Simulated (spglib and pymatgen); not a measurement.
```cif
data_Hf2PdSb3
_chemical_formula_sum 'Hf2 Sb3 Pd1'
_space_group_name_H-M_alt 'P-4m2'
_space_group_IT_number 115
_space_group_name_Hall 'P -4 -2'
_cell_length_a 3.94756
_cell_length_b 3.94756
_cell_length_c 8.61517
_cell_angle_alpha 90.000
_cell_angle_beta 90.000
_cell_angle_gamma 90.000
loop_
_atom_site_label
_atom_site_type_symbol
_atom_site_symmetry_multiplicity
_atom_site_Wyckoff_symbol
_atom_site_fract_x
_atom_site_fract_y
_atom_site_fract_z
_atom_site_occupancy
Hf1 Hf 2 g 0.00000 0.50000 0.26082 1
Sb1 Sb 2 g 0.50000 0.00000 0.38228 1
Sb2 Sb 1 a 0.00000 0.00000 0.00000 1
Pd1 Pd 1 b 0.50000 0.50000 0.00000 1
```

Task: Describe the stacking of atomic layers parallel to (001) and the surface mesh of an ideal cut.

Result: Surface mesh 3.948 Å × 3.948 Å, angle 90.0°, area 15.58 Å². The stacking repeats (up to a lateral shift) every 8.615 Å. Layers (atoms within 0.1 Å grouped), per mesh:

| layer | height (Å) | atoms | gap to next (Å) |
|---|---|---|---|
| 1 | 0.00 | Hf | 1.05 |
| 2 | 1.05 | Sb | 2.03 |
| 3 | 3.07 | Sb | 1.05 |
| 4 | 4.12 | Hf | 2.25 |
| 5 | 6.37 | Pd Sb | 2.25 |

Structure: Materials Project mp-1070907, relaxed with DFT. By spglib and pymatgen, symprec 0.01 Å.
